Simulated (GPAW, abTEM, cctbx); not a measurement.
# ReAs2Ru: the scripts behind a bonding study

Short scripts, each with its output. The start was made by putting kin elements into a known structure type; the compound need not exist, or be stable, in this form.

### 1. Build the all-electron density and subtract free atoms

```text
cell
1.0
    -3.227599750    0.000000000    0.000000000
     0.000000000    0.000000000   -5.985091040
     0.000000000   -6.454251450    0.000000000
Re Ru As
2 2 4
Direct
0.000000000 0.008688880 0.552360520
0.000000000 0.508688880 0.447639480
0.500000000 0.001246190 0.952592100
0.500000000 0.501246190 0.047407900
0.000000000 0.199481890 0.186576300
0.000000000 0.699481890 0.813423700
0.500000000 0.809465310 0.310816330
0.500000000 0.309465310 0.689183670
```

```python
import numpy as np
from ase.io import read
from ase.units import Bohr
from gpaw import GPAW, PW, FermiDirac
from gpaw.calculator import GPAW as OldGPAW
from gpaw.mpi import serial_comm, world
from scipy.special import erfc
from scipy.spatial import cKDTree

atoms = read("cell.vasp")
atoms.calc = GPAW(mode=PW(450), xc="PBE", kpts={"size": (7, 4, 4), "gamma": True},
                 occupations=FermiDirac(0.1), maxiter=120, symmetry={"tolerance": 1e-5}, txt="scf.txt")
atoms.get_potential_energy()
rho = atoms.calc.get_all_electron_density(gridrefinement=2)
moments = atoms.get_magnetic_moments() if atoms.calc.get_number_of_spins() == 2 else np.zeros(len(atoms))
total = atoms.get_magnetic_moment() if moments.any() else 0.0
if world.rank == 0:
    free = OldGPAW(mode=PW(450), xc="PBE", txt=None, communicator=serial_comm)
    neutral = atoms.copy()
    neutral.set_initial_magnetic_moments(None)
    free.initialize(neutral)
    free.set_positions(neutral)
    drho = rho - free.get_all_electron_density(gridrefinement=2)
    # GPAW starts from confined atoms: exchange their smooth part for that of the datasets' free atoms
    h = np.stack(np.meshgrid(*[np.fft.fftfreq(n, 1 / n) for n in drho.shape], indexing="ij"), -1)
    gabs = np.linalg.norm(h @ atoms.cell.reciprocal(), axis=-1)
    tails = np.fft.fftn(free.get_pseudo_density(gridrefinement=2))
    g, form, v0 = np.linspace(0, gabs.max(), 1500), {}, 0
    for e in set(atoms.symbols):
        idx = atoms.symbols.search(e)
        d = free.setups[idx[0]].data
        r, w = d.rgd.r_g * Bohr, d.rgd.r_g**2 * d.rgd.dr_g
        j0 = np.sinc(2 * g[:, None] * r)
        smooth = sum(f * p**2 for f, p in zip(d.f_j, d.phit_jg)) + np.sqrt(4 * np.pi) * d.nct_g
        full = sum(f * p**2 for f, p in zip(d.f_j, d.phi_jg)) + np.sqrt(4 * np.pi) * d.nc_g
        phase = sum(np.exp(-2j * np.pi * h @ s) for s in atoms.get_scaled_positions()[idx])
        tails -= np.interp(gabs, g, j0 @ (smooth * w)) * phase * drho.size / atoms.get_volume()
        form[e] = j0 @ (full * w)
        v0 += 2 * np.pi / 3 * 14.3996 * (full * w * r**2).sum() * len(idx)  # V A^3
    tails *= 0.5 * erfc((gabs - 1.8) / 0.25)  # the tails differ at long wavelengths alone
    drho += np.fft.ifftn(tails).real  # crystal minus superposed spherical free atoms
    np.save("drho.npy", drho)
    dv = atoms.get_volume() / drho.size
    print("grid", drho.shape, " electrons %.3f" % (rho.sum() * dv), " moved by bonding %.3f e" % (abs(drho).sum() * dv / 2))
    pts = np.indices(drho.shape).reshape(3, -1).T / drho.shape @ atoms.cell
    shifts = (np.indices((3, 3, 3)).reshape(3, -1).T - 1) @ atoms.cell
    images = (atoms.positions[None] + shifts[:, None]).reshape(-1, 3)
    dist, idx = cKDTree(images).query(pts, k=4)
    out = drho.ravel()[dist[:, 0] > 0.5]
    print("deformation density beyond 0.5 A of the nuclei: max %.3f, min %.3f e/A^3" % (out.max(), out.min()))
    tie = dist < dist[:, :1] + 1e-4
    q = -np.bincount((idx % len(atoms))[tie], (drho.ravel()[:, None] / tie.sum(1, keepdims=True) * tie)[tie], len(atoms)) * dv
    print("atom        x       y       z   Voronoi charge  moment")
    for a, s, c, m in zip(atoms, atoms.get_scaled_positions(), q, moments):
        print("%-2s%-3d %7.4f %7.4f %7.4f %10.3f %10.2f" % (a.symbol, a.index + 1, *s, c, m))
    np.savez("free.npz", g=g, **form)
    print("mean inner potential of superposed free atoms %.3f V" % (v0 / atoms.get_volume()))
    print("total magnetic moment %.3f muB" % total)
```

```console
$ OMP_NUM_THREADS=1 mpirun -n 4 gpaw python run.py > gpaw.log
```

```text
grid (32, 60, 64)  electrons 370.000  moved by bonding 1.844 e
deformation density beyond 0.5 A of the nuclei: max 0.229, min -0.365 e/A^3
atom        x       y       z   Voronoi charge  moment
Re1    0.0000  0.0087  0.5524     -0.020       0.00
Re2    0.0000  0.5087  0.4476     -0.020       0.00
Ru3    0.5000  0.0012  0.9526      0.020       0.00
Ru4    0.5000  0.5012  0.0474      0.020       0.00
As5    0.0000  0.1995  0.1866     -0.003       0.00
As6    0.0000  0.6995  0.8134     -0.003       0.00
As7    0.5000  0.8095  0.3108      0.003       0.00
As8    0.5000  0.3095  0.6892      0.003       0.00
mean inner potential of superposed free atoms 27.754 V
total magnetic moment 0.000 muB
```

Time: 31 s on 4 cores of Intel(R) Xeon(R) Platinum 8488C (Sapphire Rapids) (shared host), peak memory 1 GiB.

### 2. Fourier-transform the difference

```python
from cctbx import adptbx, crystal, miller, xray
from cctbx.eltbx import tiny_pse
import numpy as np

cs = crystal.symmetry(unit_cell=(3.2276, 6.4543, 5.9851, 90, 90, 90), space_group_symbol='Hall: P 2c -2')  # Pmc2_1
atoms = [  # label, site, U (iso, or U11 U22 U33 U12 U13 U23 in A^2), occupancy
    ("Re1", (0, 0.44764, 0.99131), 0.0000, 1),
    ("Ru1", (0.5, 0.04741, 0.99875), 0.0000, 1),
    ("As1", (0, 0.81342, 0.80052), 0.0000, 1),
    ("As2", (0.5, 0.68918, 0.19053), 0.0000, 1),
]
xs = xray.structure(crystal_symmetry=cs)
for label, site, u, occ in atoms:
    u = adptbx.u_cif_as_u_star(cs.unit_cell(), u) if isinstance(u, tuple) else u
    xs.add_scatterer(xray.scatterer(label, site=site, u=u, occupancy=occ))
xs.scattering_type_registry(table="wk1995")
drho = np.load("drho.npy")
T = np.array([[-1, 0, 0], [0, 0, -1], [0, -1, 0]])  # conventional axes in terms of the primitive ones
dF = np.fft.ifftn(drho) * 124.67986  # electrons a conventional cell, indexed by primitive hkl
ms = miller.build_set(cs, anomalous_flag=False, d_min=0.9).sort("resolution")
iam = ms.structure_factors_from_scatterers(xs, algorithm="direct").f_calc()
p1 = xs.expand_to_p1()
z = np.array([tiny_pse.table(sc.scattering_type).atomic_number() for sc in p1.scatterers()])
x = np.array(p1.sites_frac())
free = np.load("free.npz")
print("static structure factors of the conventional cell: F in electrons, V (Mott-Bethe) in volts")
print("   h  k  l      d  |F| table  |F| free   |F| DFT   change   |V| free  |V| DFT  change %")
for h, d, table in list(zip(ms.indices(), ms.d_spacings().data(), iam.data()))[:16]:
    df = dF[tuple(np.rint(np.linalg.solve(T, h)).astype(int))]
    phase = np.exp(2j * np.pi * x @ h)
    f = sum(np.interp(1 / d, free["g"], free[sc.scattering_type]) * p for sc, p in zip(p1.scatterers(), phase))
    fz = (z * phase).sum()
    c = 14.3996 * d * d / (np.pi * cs.unit_cell().volume())
    v0, v1 = abs(fz - f) * c, abs(fz - f - df) * c
    print("%4d%3d%3d %7.4f %9.3f %9.3f %9.3f %8.3f %9.3f %8.3f %8s" % (h + (d, abs(table), abs(f), abs(f + df), abs(f + df) - abs(f), v0, v1, "%.1f" % (100 * (v1 / v0 - 1)) if v0 > 0.02 else "-")))
```

```console
$ python run.py
```

```text
static structure factors of the conventional cell: F in electrons, V (Mott-Bethe) in volts
   h  k  l      d  |F| table  |F| free   |F| DFT   change   |V| free  |V| DFT  change %
   0  1  0  6.4543    55.824    55.780    55.868    0.089     1.615    1.479     -8.4
   0  1  1  4.3886    31.162    31.136    31.228    0.092     1.279    1.214     -5.1
   1  0  0  3.2276    58.107    58.161    58.341    0.180     1.470    1.401     -4.7
   0  2  0  3.2271    88.159    87.988    88.107    0.119     3.739    3.693     -1.2
   0  0  2  2.9925   120.413   120.188   120.216    0.028     5.230    5.221     -0.2
   1  1  0  2.8868   152.128   151.938   151.958    0.020     7.328    7.322     -0.1
   0  2  1  2.8405    84.551    84.614    84.682    0.068     4.817    4.801     -0.3
   0  1  2  2.7149    56.379    56.423    56.567    0.144     1.702    1.665     -2.1
   1  1  1  2.6001    93.110    93.174    93.264    0.089     5.537    5.515     -0.4
   1  2  0  2.2821    42.893    42.854    42.930    0.076     0.863    0.849     -1.7
   1  0  2  2.1944    91.991    91.922    91.944    0.022     4.106    4.112      0.2
   0  2  2  2.1943   207.533   207.329   206.897   -0.433     9.958   10.035      0.8
   0  3  0  2.1514    26.482    26.435    26.454    0.019     0.403    0.400     -0.8
   1  2  1  2.1323   135.416   135.259   134.845   -0.413     6.233    6.302      1.1
   1  1  2  2.0776   205.942   205.685   205.202   -0.483     9.339    9.415      0.8
   0  3  1  2.0246   163.619   163.397   162.652   -0.745     7.186    7.298      1.6
```

Time: 0.24 s on 1 core of Intel(R) Xeon(R) Platinum 8488C (Sapphire Rapids) (shared host), peak memory 0.08 GiB.

### 3. Propagate a plane wave with and without the bonding term

```python
import abtem
import numpy as np
from ase.build import make_supercell
from ase.io import read

abtem.config.set({"dask.lazy": False, "fft": "fftw", "diagnostics.progress_bar": False})
M = [[0, -1, 0], [0, 0, 1], [-1, 0, 0]]  # rows: x, y and beam direction in the primitive cell's axes
unit = make_supercell(read("cell.vasp"), M)
unit.set_cell(list(unit.cell.lengths()) + [90, 90, 90], scale_atoms=True)
unit.positions[:, 2] += 0.8069  # keeps atomic planes off the slice boundaries
unit.wrap()
slab = unit * (2, 2, 192)
print(slab.get_chemical_formula(), "| box %.2f x %.2f x %.2f A" % tuple(slab.cell.lengths()))

# change of the potential by bonding, from the DFT deformation density (Poisson's equation term by term)
drho = np.load("drho.npy")
prim = read("cell.vasp")
h = np.stack(np.meshgrid(*[np.fft.fftfreq(n, 1 / n) for n in drho.shape], indexing="ij"), -1).reshape(-1, 3).astype(int)
g2 = ((h @ prim.cell.reciprocal()) ** 2).sum(1)
keep = (g2 > 0) & (g2 < 2.5**2)
shape = (172, 185, 20)
vg = np.zeros(shape, complex)
hm = h[keep] @ np.array(M).T
move = np.exp(-2j * np.pi * hm[:, 2] * (0.8069 / unit.cell[2, 2] - 0.5 / shape[2]))  # the same shift, sampled at mid-points
vg[tuple(hm.T % np.array(shape)[:, None])] = -14.3996 / np.pi * (np.fft.fftn(drho).ravel() / drho.size)[keep] / g2[keep] * move
dV = np.fft.ifftn(vg).real * vg.size
dV = dV.reshape(172, 185, 2, 10).mean(3) * unit.cell[2, 2] / 2  # V A, projected in each slice
dV = np.tile(dV.transpose(2, 0, 1), (192, 2, 2))


def build(atoms):
    p = abtem.Potential(atoms, gpts=(344, 370), slice_thickness=[slab.cell[2, 2] / 384] * 384,
                        parametrization="lobato", projection="infinite", exit_planes=32).build()
    p.array[:] += BONDING * dV
    return p


sigmas = {'Re': 0.054, 'Ru': 0.059, 'As': 0.063}  # r.m.s. displacement along each axis, A
u = np.array([sigmas[s] for s in slab.symbols])[:, None]
rng = np.random.default_rng(954)


def potentials():
    for _ in range(3):  # frozen phonons, one configuration at a time
        atoms = slab.copy()
        atoms.positions += u * rng.standard_normal((len(atoms), 3))
        atoms.wrap()
        yield build(atoms)


for label, BONDING in (("IAM", 0.0), ("DFT", 1.0)):
    print("=====", label)
    rng = np.random.default_rng(954)  # the same displacements for both
    potential = build(slab)
    print("grid", potential.gpts, "slices", potential.num_slices)
    thickness = potential.exit_thicknesses
    wave = abtem.PlaneWave(energy=200000)
    dp = np.mean([wave.multislice(p).diffraction_patterns(max_angle="valid").array for p in potentials()], axis=0)
    hkl = [(0, 0, 0), (0, 1, 0), (0, 0, 1), (0, 1, 1), (0, 2, 0), (0, 0, 2), (0, 2, 1)]
    nx, ny = dp.shape[-2:]
    print("intensity of each beam, fraction of the incident wave")
    print("  t (A)" + "".join("%9s" % " ".join(map(str, h)) for h in hkl) + "  diffuse    total")
    grid = np.zeros((nx, ny), bool)
    grid[nx // 2 % 2::2, ny // 2 % 2::2] = True
    for t, a in list(zip(thickness, dp))[1:]:
        idx = [np.rint(np.array(M) @ np.linalg.solve([[-1, 0, 0], [0, 0, -1], [0, -1, 0]], h)).astype(int) for h in hkl]
        print("%7.1f" % t + "".join("%9.5f" % a[nx // 2 + i[0] * 2, ny // 2 + i[1] * 2] for i in idx) + "%9.4f%9.4f" % (a[~grid].sum(), a.sum()))
```

```console
$ python run.py
```

```text
As3072Re1536Ru1536 | box 11.97 x 12.91 x 619.70 A
===== IAM
grid (344, 370) slices 384
intensity of each beam, fraction of the incident wave
  t (A)    0 0 0    0 1 0    0 0 1    0 1 1    0 2 0    0 0 2    0 2 1  diffuse    total
   51.6  0.57886  0.00352  0.00003  0.00078  0.00441  0.00516  0.00298   0.0777   0.9916
  103.3  0.59548  0.00765  0.00006  0.00233  0.00836  0.01139  0.00344   0.1295   0.9841
  154.9  0.34964  0.01740  0.00006  0.00473  0.01666  0.02296  0.00231   0.1876   0.9748
  206.6  0.28395  0.03387  0.00016  0.00603  0.01538  0.02024  0.00575   0.2383   0.9655
  258.2  0.14709  0.05105  0.00013  0.00749  0.01518  0.02166  0.00282   0.2901   0.9549
  309.8  0.10492  0.06837  0.00004  0.00660  0.01015  0.01247  0.00411   0.3292   0.9457
  361.5  0.04852  0.07856  0.00015  0.00577  0.00820  0.01096  0.00305   0.3626   0.9373
  413.1  0.03034  0.07865  0.00009  0.00263  0.00861  0.00569  0.00464   0.3873   0.9301
  464.8  0.01393  0.07245  0.00015  0.00090  0.00818  0.00616  0.00532   0.4050   0.9234
  516.4  0.01028  0.06698  0.00010  0.00027  0.00872  0.00633  0.00843   0.4178   0.9172
  568.1  0.00927  0.05845  0.00014  0.00128  0.00755  0.00769  0.00713   0.4293   0.9112
  619.7  0.01076  0.05307  0.00016  0.00387  0.00743  0.00884  0.00620   0.4372   0.9057
===== DFT
grid (344, 370) slices 384
intensity of each beam, fraction of the incident wave
  t (A)    0 0 0    0 1 0    0 0 1    0 1 1    0 2 0    0 0 2    0 2 1  diffuse    total
   51.6  0.58068  0.00307  0.00003  0.00071  0.00447  0.00533  0.00290   0.0779   0.9916
  103.3  0.59779  0.00661  0.00006  0.00204  0.00781  0.01118  0.00334   0.1300   0.9840
  154.9  0.35395  0.01533  0.00006  0.00436  0.01647  0.02381  0.00182   0.1888   0.9747
  206.6  0.29032  0.03043  0.00016  0.00562  0.01447  0.02085  0.00492   0.2392   0.9654
  258.2  0.15614  0.04625  0.00013  0.00729  0.01459  0.02335  0.00194   0.2911   0.9548
  309.8  0.11523  0.06282  0.00004  0.00639  0.00906  0.01394  0.00294   0.3303   0.9457
  361.5  0.05792  0.07285  0.00015  0.00559  0.00757  0.01265  0.00218   0.3640   0.9374
  413.1  0.03831  0.07333  0.00008  0.00238  0.00809  0.00672  0.00407   0.3890   0.9301
  464.8  0.01891  0.06813  0.00014  0.00069  0.00823  0.00658  0.00508   0.4071   0.9233
  516.4  0.01274  0.06335  0.00009  0.00046  0.00894  0.00602  0.00850   0.4203   0.9169
  568.1  0.00902  0.05617  0.00014  0.00205  0.00804  0.00660  0.00722   0.4326   0.9108
  619.7  0.00883  0.05128  0.00014  0.00549  0.00792  0.00734  0.00609   0.4410   0.9051
```

Time: 91 s.

### 4. Rock the beam across one reflection

```python
import abtem
import numpy as np
from ase.build import make_supercell
from ase.io import read

abtem.config.set({"dask.lazy": False, "fft": "fftw", "diagnostics.progress_bar": False})
M = [[0, -1, 0], [0, 0, 1], [-1, 0, 0]]  # rows: x, y and beam direction in the primitive cell's axes
unit = make_supercell(read("cell.vasp"), M)
unit.set_cell(list(unit.cell.lengths()) + [90, 90, 90], scale_atoms=True)
unit.positions[:, 2] += 0.8069  # keeps atomic planes off the slice boundaries
unit.wrap()
slab = unit * (1, 1, 156)
print(slab.get_chemical_formula(), "| box %.2f x %.2f x %.2f A" % tuple(slab.cell.lengths()))

# change of the potential by bonding, from the DFT deformation density (Poisson's equation term by term)
drho = np.load("drho.npy")
prim = read("cell.vasp")
h = np.stack(np.meshgrid(*[np.fft.fftfreq(n, 1 / n) for n in drho.shape], indexing="ij"), -1).reshape(-1, 3).astype(int)
g2 = ((h @ prim.cell.reciprocal()) ** 2).sum(1)
keep = (g2 > 0) & (g2 < 2.5**2)
shape = (134, 144, 20)
vg = np.zeros(shape, complex)
hm = h[keep] @ np.array(M).T
move = np.exp(-2j * np.pi * hm[:, 2] * (0.8069 / unit.cell[2, 2] - 0.5 / shape[2]))  # the same shift, sampled at mid-points
vg[tuple(hm.T % np.array(shape)[:, None])] = -14.3996 / np.pi * (np.fft.fftn(drho).ravel() / drho.size)[keep] / g2[keep] * move
dV = np.fft.ifftn(vg).real * vg.size
dV = dV.reshape(134, 144, 2, 10).mean(3) * unit.cell[2, 2] / 2  # V A, projected in each slice
dV = np.tile(dV.transpose(2, 0, 1), (156, 1, 1))


def build(atoms):
    p = abtem.Potential(atoms, gpts=(134, 144), slice_thickness=[slab.cell[2, 2] / 312] * 312,
                        parametrization="lobato", projection="infinite", exit_planes=78).build()
    p.array[:] += BONDING * dV
    return p


def potentials():
    yield build(slab)  # atoms at rest


for label, BONDING in (("IAM", 0.0), ("DFT", 1.0)):
    print("=====", label)
    potential = build(slab)
    print("grid", potential.gpts, "slices", potential.num_slices)
    thickness = potential.exit_thicknesses
    h = np.array(M) @ np.linalg.solve(np.array([[-1, 0, 0], [0, 0, -1], [0, -1, 0]]), [0, 1, 0])
    ix, iy = round(h[0]) * 1, round(h[1]) * 1
    gxy = h[:2] / unit.cell.lengths()[:2]
    along = gxy / np.hypot(*gxy)
    across = np.array([-along[1], along[0]])
    bragg = 500 * abtem.PlaneWave(energy=200000).wavelength * np.hypot(*gxy)
    print("Bragg angle %.3f mrad; beam tilted 55 mrad off the zone axis across the row" % bragg)
    print("dark-field intensity of 0 1 0 against tilt along the row, in Bragg angles")
    print("  t (A)" + "".join("%8.2f" % s for s in [0.2, 0.4, 0.6, 0.8, 1.0, 1.2, 1.4, 1.6, 1.8, 2.0, 2.2, 2.4, 2.6]))
    rows = []
    row = [(n * ix, n * iy) for n in range(-8, 9)]
    for s in [0.2, 0.4, 0.6, 0.8, 1.0, 1.2, 1.4, 1.6, 1.8, 2.0, 2.2, 2.4, 2.6]:
        tilt = -s * bragg * along + 55 * across
        dp = abtem.PlaneWave(energy=200000, tilt=tuple(tilt)).multislice(potential).diffraction_patterns(max_angle="valid").array
        rows.append(dp[:, dp.shape[1] // 2 + ix, dp.shape[2] // 2 + iy])
        if s == 1.0:
            cx, cy = dp.shape[1] // 2, dp.shape[2] // 2
            share = sum(dp[:, cx + i, cy + j] for i, j in row if abs(i) < cx and abs(j) < cy) / dp.sum(axis=(1, 2))
            total = dp.sum(axis=(1, 2))
    for t, a in list(zip(thickness, np.array(rows).T))[1:]:
        print("%7.1f" % t + "".join("%8.4f" % v for v in a))
    print("at the Bragg tilt, share in the row:", share[1:].round(3).tolist(), "total:", total[1:].round(3).tolist())
```

```console
$ python run.py
```

```text
As624Re312Ru312 | box 5.99 x 6.45 x 503.51 A
===== IAM
grid (134, 144) slices 312
Bragg angle 1.943 mrad; beam tilted 55 mrad off the zone axis across the row
dark-field intensity of 0 1 0 against tilt along the row, in Bragg angles
  t (A)    0.20    0.40    0.60    0.80    1.00    1.20    1.40    1.60    1.80    2.00    2.20    2.40    2.60
  125.9  0.0030  0.0025  0.0022  0.0020  0.0019  0.0018  0.0019  0.0022  0.0025  0.0030  0.0036  0.0043  0.0051
  251.8  0.0383  0.0282  0.0177  0.0091  0.0042  0.0037  0.0072  0.0131  0.0193  0.0232  0.0232  0.0211  0.0196
  377.6  0.0835  0.0639  0.0387  0.0161  0.0043  0.0078  0.0281  0.0556  0.0795  0.0821  0.0595  0.0321  0.0154
  503.5  0.0717  0.0808  0.0860  0.0455  0.0038  0.0093  0.0391  0.0684  0.1006  0.0923  0.0505  0.0133  0.0005
at the Bragg tilt, share in the row: [0.6000000238418579, 0.3720000088214874, 0.25200000405311584, 0.2800000011920929] total: [0.996999979019165, 0.9929999709129333, 0.9869999885559082, 0.9810000061988831]
===== DFT
grid (134, 144) slices 312
Bragg angle 1.943 mrad; beam tilted 55 mrad off the zone axis across the row
dark-field intensity of 0 1 0 against tilt along the row, in Bragg angles
  t (A)    0.20    0.40    0.60    0.80    1.00    1.20    1.40    1.60    1.80    2.00    2.20    2.40    2.60
  125.9  0.0021  0.0018  0.0015  0.0014  0.0013  0.0013  0.0015  0.0018  0.0022  0.0027  0.0033  0.0040  0.0048
  251.8  0.0350  0.0252  0.0152  0.0072  0.0032  0.0035  0.0079  0.0147  0.0215  0.0257  0.0255  0.0230  0.0209
  377.6  0.0817  0.0610  0.0351  0.0131  0.0032  0.0091  0.0314  0.0602  0.0845  0.0868  0.0633  0.0347  0.0168
  503.5  0.0730  0.0792  0.0810  0.0401  0.0022  0.0128  0.0451  0.0738  0.1048  0.0955  0.0535  0.0156  0.0013
at the Bragg tilt, share in the row: [0.5979999899864197, 0.37299999594688416, 0.2529999911785126, 0.28600001335144043] total: [0.996999979019165, 0.9929999709129333, 0.9869999885559082, 0.9810000061988831]
```

Time: 25 s.

[Outputs are excerpts: Python notices, other lines and further rows are left out; steps that failed or that the build refused (PBEsol, TPSS) are not shown.]

[Logs are printed without paths, hosts, clocks, repeated set-up lines and the standing remarks that a program may print on its own settings, such as how far it seeks lower states.]
